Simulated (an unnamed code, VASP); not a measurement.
## Cross-check of AlSe between VASP and the unnamed code

Aim: how closely do two programs agree when they are given the same cell, functional and k mesh? The structure shown is the end of the unnamed-code relaxation below.

Calculated with the unnamed code; plane waves, with VASP 6.6.1 beside it; LDA.

### Step 1. Set-up

The cell holds 4 atoms: 2 Se and 2 Al. Its edges and angles: a = 6.394 Å, b = 3.692 Å, c = 33.316 Å, α = 90.0°, β = 90.0°, γ = 30.0°. Vacuum lies along c. The height across the vacuum is the one that the program set for its solve, not the one typed.

### Step 2. The unnamed code: relaxation, LDA

The unnamed code runs on its default PAW (the set named soft_2) files.

This run makes the geometry at which the two programs are then compared.

input.yaml

```yaml
crystal:
  lattice:
    - [6.45722998, 0.0, 0.0]
    - [3.22861499, 1.86404174, 0.0]
    - [0.0, 0.0, 20.7757]
  atoms:
    - { symbol: Se, position: [0.0, 0.0, 0.38549268] }
    - { symbol: Se, position: [0.0, 0.0, 0.61450732] }
    - { symbol: Al, position: [0.66666667, 0.0, 0.44427311] }
    - { symbol: Al, position: [0.66666667, 0.0, 0.55572689] }
  periodic: [true, true, false]
kpoints:
  mp_grid: { grid: [12, 12, 1] }
scf:
  occupations: { method: fermi_dirac, width: 0.05 }
hamiltonian:
  xc: lda
output:
  forces: true
  stress: true
relax:
  f_tol: 0.02
  max_steps: 50
  cell: {}
```

Run with:

```
> dft run input.yaml --threads 2 --pin off --max-ram 5120MiB --backend cpu --events-out ev --progress --plain --runs-dir out
```

Numbers of over 12 decimals in the logs are rounded to 6 here.

The log of the run:

```text
Warning: crystal.periodic: the lattice vector that does not repeat stood 0.000° off the slab's normal, 20.776 Å along it as the deck builds it. The run solves the slab on a vector along the normal, 33.316 Å long, with every atom where it was (on the deck's vector they left 16.02 Å outside them, and the widest stretch free of ions among them is 2.32 Å). A fractional position that the run reports is one of the run's ce [...]
[...]
SCF iter   1: F=—  HF=-11794.884313 eV  |F-HF|=—  |Δ(HF+E_count)|=         —  Δρ=1.77e-3  dr2=1.14e-2  ethr=3.07e-5  ⟨swp⟩=2.4  Hψ=3261  notcnv=0
preconditioner: auto → Resta (q_TF=auto, 1.842 Å⁻¹)  ε∞=1.8  [insulator: Δε(μ)=1.870 eV  Ē_g=9.015 eV  σ=0.050 eV  W_gap=1.00  n_scr=18 (ndim 8)  ℏωp=7.9 eV  f_vac=0.740  D(μ)=0.00/eV (n_scr^D=0)  ε∞_Penn≈1.8  vacuum switching on, ρ_ref=5.9e-3 e/Å³]
SCF iter   2: F=—  HF=-11794.882287 eV  |F-HF|=—  |Δ(HF+E_count)|=   2.03e-3  Δρ=8.70e-4  dr2=2.72e-3  ethr=3.00e-5  ⟨swp⟩=2.2  Hψ=570  notcnv=0
SCF iter   3: F=—  HF=-11794.882160 eV  |F-HF|=—  |Δ(HF+E_count)|=   1.27e-4  Δρ=2.44e-4  dr2=9.12e-4  ethr=7.16e-6  ⟨swp⟩=2.4  Hψ=629  notcnv=0
SCF iter   4: F=—  HF=-11794.881997 eV  |F-HF|=—  |Δ(HF+E_count)|=   1.63e-4  Δρ=6.86e-5  dr2=4.89e-5  ethr=2.40e-6  ⟨swp⟩=2.5  Hψ=618  notcnv=0
SCF iter   5: F=—  HF=-11794.881986 eV  |F-HF|=—  |Δ(HF+E_count)|=   1.10e-5  Δρ=2.32e-5  dr2=1.97e-6  ethr=1.29e-7  ⟨swp⟩=2.9  Hψ=785  notcnv=0
SCF iter   6: F=-11794.881986 eV  HF=-11794.881986 eV  |F-HF|=1.06e-7  |Δ(HF+E_count)|=   7.63e-8  Δρ=3.41e-6  dr2=5.94e-8  ethr=1.05e-9  ⟨swp⟩=6.6  Hψ=1967  notcnv=0
SCF 2 converged in 6 iterations: F = -11794.881986 eV  dr2 = 5.94e-8
relax step   2: F+E_penalty+E_count = -11794.88198575 eV  Δ(F+E_penalty+E_count) = -2.455e-1 eV  max|allowed force component| = 3.676e-1 eV/Å  Δτ_max = 0.0836 Å  P = -0.547 N/m  Ω = 400.814 Å³  energy of the carried Pulay correction = +9.397e-6 eV  fix = [c, alpha, beta]  reactions: c -0.000 N/m  (6 SCF iters, dr2 threshold 4.00e-7 eV, accepted)
[...]
relax step   3: F+E_penalty+E_count = -11794.90630925 eV  Δ(F+E_penalty+E_count) = -2.432e-2 eV  max|allowed force component| = 1.456e-1 eV/Å  Δτ_max = 0.0569 Å  P = -0.276 N/m  Ω = 395.142 Å³  energy of the carried Pulay correction = +2.861e-4 eV  fix = [c, alpha, beta]  reactions: c -0.000 N/m  (6 SCF iters, dr2 threshold 4.00e-7 eV, accepted)
[...]
relax step   4: F+E_penalty+E_count = -11794.90813289 eV  Δ(F+E_penalty+E_count) = -1.824e-3 eV  max|allowed force component| = 1.308e-2 eV/Å  Δτ_max = 0.0108 Å  P = +0.005 N/m  Ω = 393.189 Å³  energy of the carried Pulay correction = +3.822e-4 eV  fix = [c, alpha, beta]  reactions: c +0.000 N/m  (5 SCF iters, dr2 threshold 4.00e-7 eV, accepted)
[...]
relax step   5: F+E_penalty+E_count = -11794.90777968 eV  Δ(F+E_penalty+E_count) = +3.532e-4 eV  max|allowed force component| = 1.304e-2 eV/Å  Δτ_max = 0.0000 Å  P = +0.001 N/m  Ω = 393.189 Å³  fix = [c, alpha, beta]  reactions: c +0.000 N/m  stress off target by 6.47e-4 N/m on what of the cell is left free  SCF on the basis re-selected at this cell (its energy is not comparable with the rows above)  (6 SCF iters)
basis re-selected at this cell: Δ(F+E_penalty+E_count) = +3.532e-4 eV, ΔP = -0.004 N/m vs the last step (what re-selecting the basis moved, of the pressure what is left beyond the Pulay correction that the steps carried, after the strain that the cell walked since its last selection, with what the two solves' SCF thresholds leave and, on support functions, any second-order correction that the steps lacked; it is no m [...]
SCF converged after 6 iterations
Free energy (F): -11794.907780 eV
Harris-Foulkes:  -11794.907780 eV  (|F-HF|=4.73e-11)
Internal energy: -11794.907780 eV  (E = F + TS)
E sigma→0 (E₀):  -11794.907780 eV
Fermi energy:    -5.038430 eV
--- Per-component energies (eV) ---
  E_band       = -1256.023203
  E_kinetic    = 285.204207
  E_local      = -68249.817999  (includes V_loc(G=0)·N_el)
  E_nonlocal   = -1157.003467
  E_hartree    = 33850.358920
  E_xc         = -285.884280
  E_vxc        = -255.609944  (∫ρ·V_xc dr)
  E_paw        = -4539.735674  (= ΣΔE_a)
  E_vpaw       = 420.487651  (= ΣTr[D̂ρ^β])
  E_aug_tail   = -0.001208  (compensation charges beyond the density's cutoff)
  E_ewald      = 28297.425564
  E_core_change = 4.546158  (= ΣΔE_core)
  E_smearing   = -0.000000  (= −TS)
  E_closure    = -0.000000  (closes the sum)
  Σ components = -11794.907780   (vs F -11794.907780, Δ=0.00e0)
--- Forces (eV/Å), atoms counted from 1 ---
  atom   1  Se     0.00000000    -0.00000000    -0.00010041
  atom   2  Se     0.00000000     0.00000000     0.00010041
  atom   3  Al    -0.00000000     0.00000000    -0.01304064
  atom   4  Al    -0.00000000     0.00000000     0.01304064
  max |Σ_I F_I| component: 3.12e-17 eV/Å
--- 2D stress c σ (N/m, compression-positive) ---
        0.000647       0.000000      -0.000000
        0.000000       0.000647      -0.000000
       -0.000000      -0.000000       0.000000
  P = ½ c Tr σ = 0.0006 N/m
--- Relaxed structure (4 steps of the walk, 4 accepted, 1 SCFs on fresh bases) ---
  F+E_penalty+E_count = -11794.90777968 eV   max|allowed force component| = 1.304e-2 eV/Å   (the final SCF, on the basis selected at the relaxed cell)
  cell:  # Å, volume = 393.1886 Å³
    - [6.393963, -3.177767373414306e-16, 0]
    - [3.196981, 1.845778, 0]
    - [0, 0, 33.315879]
  atoms:
    - { symbol: Se, position: [-3.6828316625901115e-17, 0, 0.238516] }
    - { symbol: Se, position: [-3.7186551820306096e-17, 0, 0.385081] }
    - { symbol: Al, position: [0.666667, 0, 0.273454] }
    - { symbol: Al, position: [0.666667, 0, 0.350143] }
```

Run time: 31 s. Hardware: 2 threads of Arm Neoverse V2, shared host; peak memory 0.55 GiB.

### Step 3. VASP: single point, LDA

The same cell, functional (in two slightly different forms), mesh and smearing now go to VASP, with its own data sets.

Lines of VASP's logs that name or quote its potential files are left out.

INCAR

```
SYSTEM = AlSe
PREC = Accurate
ENCUT = 400
EDIFF = 1E-06
NELM = 120
ISMEAR = -1
SIGMA = 0.05
LREAL = .FALSE.
ALGO = Normal
GGA = CA
NBANDS = 15
LORBIT = 11
LWAVE = .FALSE.
LCHARG = .FALSE.
ISIF = 2
LDIPOL = .TRUE.
IDIPOL = 3
DIPOL = 0.5 0.5 0.312
LVHAR = .TRUE.
LASPH = .TRUE.
GGA_COMPAT = .FALSE.
EFERMI = MIDGAP
NELMDL = -8
```

POSCAR

```
AlSe
1.0
    6.3939629644      0.0000000000      0.0000000000
    3.1969814822      1.8457781193      0.0000000000
    0.0000000000      0.0000000000     33.3158789125
Se Al
2 2
Direct
    0.0000000000      0.0000000000      0.2385161065
    0.0000000000      0.0000000000      0.3850814295
    0.6666666667      0.0000000000      0.2734542761
    0.6666666667      0.0000000000      0.3501432600
```

KPOINTS

```
Automatic mesh
0
Gamma
12 12 1
0 0 0
```

PAW data sets: Se and Al (LDA family, release 64).

Run with:

```
> mpirun -np 1 vasp_std
```

The log of the run:

```text
[banner, memory and clock lines left out]
running    1 mpi-ranks, on    1 nodes
 distrk:  each k-point on    1 cores,    1 groups
 distr:  one band on    1 cores,    1 groups

 POSCAR found type information on POSCAR SeAl
 POSCAR found :  2 types and       4 ions
 LDA part: xc-table for (Slater(with rela. corr.)+CA(PZ))
 , standard interpolation
 POSCAR, INCAR and KPOINTS ok, starting setup
 FFT: planning ... GRIDC
 FFT: planning ... GRID_SOFT
 FFT: planning ... GRID
 WAVECAR not read
 entering main loop
       N       E                     dE             d eps       ncg     rms          rms(c)
DAV:   1     0.113279529595E+03    0.11328E+03   -0.45043E+03   570   0.648E+02
DAV:   2    -0.404615630703E+01   -0.11733E+03   -0.11052E+03   910   0.133E+02
DAV:   3    -0.192377912211E+02   -0.15192E+02   -0.15025E+02   717   0.578E+01
DAV:   4    -0.197537958793E+02   -0.51600E+00   -0.51521E+00   810   0.131E+01
DAV:   5    -0.197650865680E+02   -0.11291E-01   -0.11289E-01   796   0.189E+00
DAV:   6    -0.197655439252E+02   -0.45736E-03   -0.45733E-03   889   0.393E-01
DAV:   7    -0.197655568450E+02   -0.12920E-04   -0.12919E-04   843   0.521E-02
DAV:   8    -0.197655573853E+02   -0.54035E-06   -0.54021E-06   691   0.780E-03    0.585E+00
DAV:   9    -0.194341705636E+02    0.33139E+00   -0.37562E-01   731   0.281E+00    0.345E+00
DAV:  10    -0.193285273338E+02    0.10564E+00   -0.33201E-01   752   0.261E+00    0.552E-01
DAV:  11    -0.193255340474E+02    0.29933E-02   -0.21239E-02   738   0.819E-01    0.223E-01
DAV:  12    -0.193254935478E+02    0.40500E-04   -0.13718E-03   780   0.224E-01    0.895E-02
DAV:  13    -0.193257019059E+02   -0.20836E-03   -0.38658E-04   710   0.103E-01    0.677E-02
DAV:  14    -0.193259420320E+02   -0.24013E-03   -0.28417E-04   675   0.775E-02    0.295E-02
DAV:  15    -0.193262584524E+02   -0.31642E-03   -0.67790E-05   703   0.333E-02    0.211E-02
DAV:  16    -0.193265532175E+02   -0.29477E-03   -0.63608E-05   696   0.303E-02    0.629E-03
DAV:  17    -0.193267524916E+02   -0.19927E-03   -0.22226E-05   745   0.160E-02    0.658E-03
DAV:  18    -0.193267988122E+02   -0.46321E-04   -0.13970E-06   660   0.488E-03    0.390E-03
DAV:  19    -0.193268511088E+02   -0.52297E-04   -0.22755E-06   641   0.622E-03    0.395E-03
DAV:  20    -0.193268580423E+02   -0.69335E-05   -0.60485E-07   614   0.342E-03    0.188E-03
DAV:  21    -0.193268644679E+02   -0.64257E-05   -0.25774E-07   551   0.197E-03    0.523E-04
DAV:  22    -0.193268659907E+02   -0.15228E-05   -0.27796E-08   614   0.735E-04    0.229E-04
DAV:  23    -0.193268687420E+02   -0.27513E-05   -0.96023E-08   488   0.841E-04    0.333E-04
DAV:  24    -0.193268691953E+02   -0.45334E-06   -0.13391E-08   565   0.488E-04
   1 F= -.19326869E+02 E0= -.19326869E+02  d E =-.106438E-08
```

From OUTCAR (step 3):

```text
ion  position               nearest neighbor table
   1  0.000  0.000  0.239-   3 2.43   3 2.43   3 2.43
   2  0.000  0.000  0.385-   4 2.43   4 2.43   4 2.43
   3  0.667  0.000  0.273-   1 2.43   1 2.43   1 2.43   4 2.55
   4  0.667  0.000  0.350-   2 2.43   2 2.43   2 2.43   3 2.55

  LATTYP: Found a hexagonal cell.
 ALAT       =     3.6915562387
 C/A-ratio  =     9.0248872721

 Subroutine GETGRP returns: Found 12 space group operations
 (whereof  6 operations were pure point group operations)

The static configuration has the point symmetry C_3v.
 The point group associated with its full space group is D_3h.

 Found     19 irreducible k-points:

   k-points           NKPTS =     19   k-points in BZ     NKDIM =     19   number of bands    NBANDS=     15

   dimension x,y,z NGX =    42 NGY =   24 NGZ =  224
   dimension x,y,z NGXF=    84 NGYF=   48 NGZF=  448

   ENCUT  =  400.0 eV  29.40 Ry    5.42 a.u.  10.43  6.02 54.33*2*pi/ulx,y,z

   NELECT =      18.0000    total number of electrons

 k-points in reciprocal lattice and weights: Automatic mesh
   0.00000000  0.00000000  0.00000000       0.007
   0.08333333 -0.00000000  0.00000000       0.042
   0.16666667  0.00000000  0.00000000       0.042
   0.25000000 -0.00000000  0.00000000       0.042
   0.33333333 -0.00000000  0.00000000       0.042
   0.41666667  0.00000000  0.00000000       0.042
   0.50000000 -0.00000000  0.00000000       0.021
   0.00000000  0.08333333  0.00000000       0.042
   0.33333333  0.08333333  0.00000000       0.083
[...]
-0.16666667  0.25000000  0.00000000       0.083
   0.00000000  0.33333333  0.00000000       0.014

 dipolmoment           0.000000      0.000000      0.000005 electrons x Angstroem

 average (electrostatic) potential at core
       1 -67.3504       2 -67.3504       3 -81.6450       4 -81.6450

 E-fermi :  -2.8228

 k-point     1 :       0.0000    0.0000    0.0000
  band No.  band energies     occupation
    ...
      5      -4.5268      2.00000
      6      -4.5268      2.00000
      7      -4.4579      2.00000
      8      -4.4579      2.00000
      9      -4.0570      2.00000
     10      -0.8357      0.00000
     11      -0.1525      0.00000
     12       1.3495      0.00000
     13       1.3495      0.00000
     14       1.5706      0.00000
    ...

 k-point     2 :       0.0833   -0.0000    0.0000
  band No.  band energies     occupation
    ...
      5      -5.0818      2.00000
      6      -4.9826      2.00000
      7      -4.6369      2.00000
      8      -4.5610      2.00000
      9      -3.9526      2.00000
     10      -0.3803      0.00000
     11       0.2593      0.00000
     12       0.9960      0.00000
     13       1.4916      0.00000
     14       1.6388      0.00000
    ...

 k-point     3 :       0.1667    0.0000    0.0000
  band No.  band energies     occupation
    ...
      5      -6.0857      2.00000
      6      -5.9268      2.00000
      7      -4.9083      2.00000
      8      -4.8174      2.00000
      9      -3.8682      2.00000
     10      -0.1200      0.00000
     11       0.1839      0.00000
     12       1.4286      0.00000
     13       1.5465      0.00000
     14       1.7469      0.00000
    ...

  Total        0.0901492      0.0901492      0.0937718      0.0000000      0.0000000      0.0000000
  in kB        0.3673427      0.3673427      0.3821045      0.0000000      0.0000000      0.0000000
  external PRESSURE =       0.3722633 kB  Pullay stress =       0.0000000 kB

  energy-cutoff  :      400.00
  volume of cell :      393.19
      direct lattice vectors                 reciprocal lattice vectors
     6.393962964  0.000000000  0.000000000     0.156397528 -0.270888464  0.000000000
     3.196981482  1.845778119  0.000000000     0.000000000  0.541776928  0.000000000
     0.000000000  0.000000000 33.315878912     0.000000000  0.000000000  0.030015717

 POSITION                                       TOTAL-FORCE (eV/Angst)
 -----------------------------------------------------------------------------------
      0.00000      0.00000      7.94637        -0.000000      0.000000     -0.022273
      0.00000      0.00000     12.82933        -0.000000      0.000000      0.022273
      4.26264      0.00000      9.11037         0.000000      0.000000     -0.000650
      4.26264      0.00000     11.66533         0.000000     -0.000000      0.000650
 -----------------------------------------------------------------------------------
    total drift:                                0.000001     -0.000000     -0.000011

  FREE ENERGIE OF THE ION-ELECTRON SYSTEM (eV)
  ---------------------------------------------------
  free  energy   TOTEN  =       -19.3268691953 eV

  energy  without entropy=      -19.3268691942  energy(sigma->0) =      -19.32686919

 vacuum level on the upper side and lower side of the slab         2.226         2.226

 total charge
# of ion       s       p       d       tot
------------------------------------------
    1        1.462   2.438   0.031   3.931
    2        1.462   2.438   0.031   3.931
    3        0.423   0.369   0.000   0.792
    4        0.423   0.369   0.000   0.792
--------------------------------------------------
tot          3.769   5.614   0.062   9.444

[... 3 further parts left out ...]
```

### Step 4. Differences

Known differences besides the potentials themselves: the two LDA forms differ slightly; the unnamed code cuts the interaction across the vacuum, VASP repeats the sheet with a dipole correction (LDIPOL); the data sets hold 38 valence electrons in the unnamed code (on its default PAW (the set named soft_2) files) and 18 in VASP; VASP's log shows a relativistic correction to its local exchange, the unnamed code's none; the unnamed code takes its cutoff from its data sets, VASP runs at 400 eV. Total energies have different zeros and are not compared.

Compared:

```tsv
quantity	unnamed code	VASP	difference
gap on the k mesh (eV)	1.974	1.970	+0.004
```

The largest component of a force difference here is 22 meV/Å. A gap on the mesh is an upper bound, since the band edges may lie between its points. Where the cell holds vacuum, a pressure given here is an average over it and none of the material.

### Step 5. Outcome

```yaml
difference_in_gap_on_the_k_mesh_single_point_lda: 0.0038 eV
r_m_s_force_difference_single_point_lda: 10 meV/Å
```

In words: The r.m.s. force difference is 10 meV/Å (single point, LDA), within the 12 meV/Å picked in this series as the mark of a large difference. The data sets hold unlike numbers of valence electrons (38 in the unnamed code and 18 in VASP), so part of the differences may come from the potentials. How closely two codes agree says nothing of how well the functional describes the real material.

[Lines on the potential files, build, host, timing and source positions are cut from VASP's logs without a mark.]

[Logs are printed without paths, hosts, clocks, repeated set-up lines and the standing remarks that a program may print on its own settings, such as how far it seeks lower states.]

[Hosts, paths, dates, database ids (printed as entryN), source tags and the programs' standing remarks are cut or masked in the printed files.]

[VASP runs that did not converge can be left out without a line of their own.]
